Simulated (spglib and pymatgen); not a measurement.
A powder of NaSe2 is tetragonal.

Simulated powder pattern, Cu Kα1, λ = 1.54056 Å (kinematic, ideal powder, no thermal factors, no anomalous dispersion; the 18 strongest lines at most, above 1 %, up to 2θ = 90°):

| 2θ (°) | I/Imax (%) |
|---|---|
| 19.15 | 57 |
| 20.63 | 57 |
| 22.74 | 41 |
| 23.86 | 36 |
| 24.42 | 28 |
| 26.98 | 28 |
| 29.56 | 100 |
| 31.22 | 95 |
| 32.18 | 28 |
| 36.71 | 45 |
| 38.70 | 37 |
| 38.87 | 36 |
| 41.98 | 22 |
| 44.58 | 34 |
| 46.12 | 23 |
| 48.83 | 20 |
| 50.04 | 38 |
| 53.02 | 24 |

Problem. Assign Miller indices and find the cell.

Solution. Centring I, a = b = 10.303 Å, c = 11.992 Å, α = β = γ = 90.00°. Lines: 19.15° (112), 20.63° (211), 22.74° (202), 23.86° (103), 24.42° (220), 26.98° (301), 29.56° (213), 31.22° (312), 32.18° (321), 36.71° (411), 38.70° (323), 38.87° (224), 41.98° (422), 44.58° (501)+(431), 46.12° (305), 48.83° (206), 50.04° (440), 53.02° (523). The structure behind the pattern has space group I-42d (No. 122); the lines alone need not fix it.

Coordinates from mp-15514 of the Materials Project (computed, not measured). Worked out with spglib and pymatgen to 0.01 Å.
